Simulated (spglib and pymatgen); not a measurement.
```yaml
crystal:
  lattice:
    - [7.04186, 0.00000, 0.00000]
    - [-3.52093, 6.09843, 0.00000]
    - [0.00000, 0.00000, 5.68920]
  atoms:
    - { symbol: Y, position: [0.33333, 0.66667, 0.75000] }
    - { symbol: Y, position: [0.66667, 0.33333, 0.25000] }
    - { symbol: Lu, position: [0.16478, 0.32956, 0.25000] }
    - { symbol: Lu, position: [0.83522, 0.67044, 0.75000] }
    - { symbol: Lu, position: [0.83522, 0.16478, 0.75000] }
    - { symbol: Lu, position: [0.16478, 0.83522, 0.25000] }
    - { symbol: Lu, position: [0.67044, 0.83522, 0.25000] }
    - { symbol: Lu, position: [0.32956, 0.16478, 0.75000] }
```

Problem. Write the same structure as an XYZ file.

Solution. 
```xyz
8
Lattice="7.0419 0.0000 0.0000 -3.5209 6.0984 0.0000 0.0000 0.0000 5.6892" Properties=species:S:1:pos:R:3 pbc="T T T"
Y      0.0000     4.0656     4.2669
Y      3.5209     2.0328     1.4223
Lu     0.0000     2.0098     1.4223
Lu     3.5209     4.0886     4.2669
Lu     5.3013     1.0049     4.2669
Lu    -1.7804     5.0935     1.4223
Lu     1.7804     5.0935     1.4223
Lu     1.7405     1.0049     4.2669
```

Coordinates from mp-865596 of the Materials Project (computed, not measured). Worked out with spglib and pymatgen to 0.01 Å.
